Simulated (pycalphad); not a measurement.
# Phase fractions of Mg-1Cu (at.%)

Computed with pycalphad from the COST 507 light-alloy database (1999), at 1 atm. The database dates from 1999; later assessments differ in places, in temperatures and in the compounds included. Amounts are mole fractions of atoms. Kinetics are ignored, which matters at the lower temperatures.

```json
[
 {"T (K)": "930", "liquid": "1.000", "hcp": "-", "CUMG2": "-"},
 {"T (K)": "890", "liquid": "0.257", "hcp": "0.743", "CUMG2": "-"},
 {"T (K)": "850", "liquid": "0.120", "hcp": "0.880", "CUMG2": "-"},
 {"T (K)": "810", "liquid": "0.081", "hcp": "0.919", "CUMG2": "-"},
 {"T (K)": "770", "liquid": "0.062", "hcp": "0.938", "CUMG2": "-"},
 {"T (K)": "730", "liquid": "-", "hcp": "0.971", "CUMG2": "0.029"},
 {"T (K)": "690", "liquid": "-", "hcp": "0.971", "CUMG2": "0.029"},
 {"T (K)": "650", "liquid": "-", "hcp": "0.970", "CUMG2": "0.030"},
 {"T (K)": "610", "liquid": "-", "hcp": "0.970", "CUMG2": "0.030"},
 {"T (K)": "570", "liquid": "-", "hcp": "0.970", "CUMG2": "0.030"},
 {"T (K)": "530", "liquid": "-", "hcp": "0.970", "CUMG2": "0.030"},
 {"T (K)": "490", "liquid": "-", "hcp": "0.970", "CUMG2": "0.030"},
 {"T (K)": "450", "liquid": "-", "hcp": "0.970", "CUMG2": "0.030"},
 {"T (K)": "410", "liquid": "-", "hcp": "0.970", "CUMG2": "0.030"},
 {"T (K)": "370", "liquid": "-", "hcp": "0.970", "CUMG2": "0.030"}
]
```

Database names, with the compositions (at.%) that they take in these runs: CUMG2: Mg 67 Cu 33.
